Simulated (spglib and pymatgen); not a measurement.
Al$_{7}$(CN)$_{3}$ in P6₃mc

```cif
data_C6Al14N6
_chemical_formula_sum 'Al14 C6 N6'
_space_group_name_H-M_alt 'P63mc'
_space_group_IT_number 186
_space_group_name_Hall 'P 6c -2c'
_cell_length_a 3.25137
_cell_length_b 3.25137
_cell_length_c 32.07934
_cell_angle_alpha 90.000
_cell_angle_beta 90.000
_cell_angle_gamma 120.000
loop_
_atom_site_label
_atom_site_type_symbol
_atom_site_symmetry_multiplicity
_atom_site_Wyckoff_symbol
_atom_site_fract_x
_atom_site_fract_y
_atom_site_fract_z
_atom_site_occupancy
Al1 Al 2 a 0.00000 0.00000 0.11110 1
Al2 Al 2 a 0.00000 0.00000 0.39170 1
Al3 Al 2 b 0.66667 0.33333 0.18360 1
Al4 Al 2 b 0.66667 0.33333 0.46980 1
Al5 Al 2 a 0.00000 0.00000 0.24140 1
Al6 Al 2 b 0.66667 0.33333 0.03160 1
Al7 Al 2 b 0.66667 0.33333 0.31300 1
C1 C 2 b 0.66667 0.33333 0.25200 1
C2 C 2 a 0.00000 0.00000 0.49980 1
C3 C 2 a 0.00000 0.00000 0.17120 1
N1 N 2 b 0.66667 0.33333 0.41210 1
N2 N 2 a 0.00000 0.00000 0.33400 1
N3 N 2 b 0.66667 0.33333 0.08850 1
```

Question: Describe the stacking of atomic layers parallel to (110) and the surface mesh of an ideal cut.

Answer: Surface mesh 5.632 Å × 32.079 Å, angle 90.0°, area 180.66 Å². The stacking repeats (up to a lateral shift) every 1.626 Å. Layers (atoms within 0.1 Å grouped), per mesh:

```tsv
layer	height (Å)	atoms	gap to next (Å)
1	0.00	Al14 C6 N6	1.63
```

Structure: Materials Project mp-569102, relaxed with DFT. Analysis: spglib and pymatgen, 0.01 Å.
